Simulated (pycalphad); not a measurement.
## Effect of Al content in Sn-Al

CALPHAD calculation (pycalphad, COST 507 light-alloy database (1999)), 1 atm. The database dates from 1999; later assessments differ in places, in temperatures and in the compounds included. Phase fractions are per mole of atoms.

```json
[
 {"alloy": "Sn-0.65Al (at.%)", "liquidus (K)": "?", "first solid": "?", "solidus (K)": "?", "phases at 350 K": "?"},
 {"alloy": "Sn-1.95Al (at.%)", "liquidus (K)": "502", "first solid": "bct (Sn) + fcc", "solidus (K)": "502", "phases at 350 K": "bct (Sn) 0.98, fcc 0.02"},
 {"alloy": "Sn-2.6Al (at.%)", "liquidus (K)": "525", "first solid": "fcc", "solidus (K)": "502", "phases at 350 K": "bct (Sn) 0.97, fcc 0.03"},
 {"alloy": "Sn-5.2Al (at.%)", "liquidus (K)": "587", "first solid": "fcc", "solidus (K)": "502", "phases at 350 K": "bct (Sn) 0.95, fcc 0.05"}
]
```

Question: Complete the blanks.

Answer: 
- Sn-0.65Al (at.%), liquidus (K): 504
- Sn-0.65Al (at.%), first solid: bct (Sn)
- Sn-0.65Al (at.%), solidus (K): 503
- Sn-0.65Al (at.%), phases at 350 K: bct (Sn) 0.99, fcc 0.01
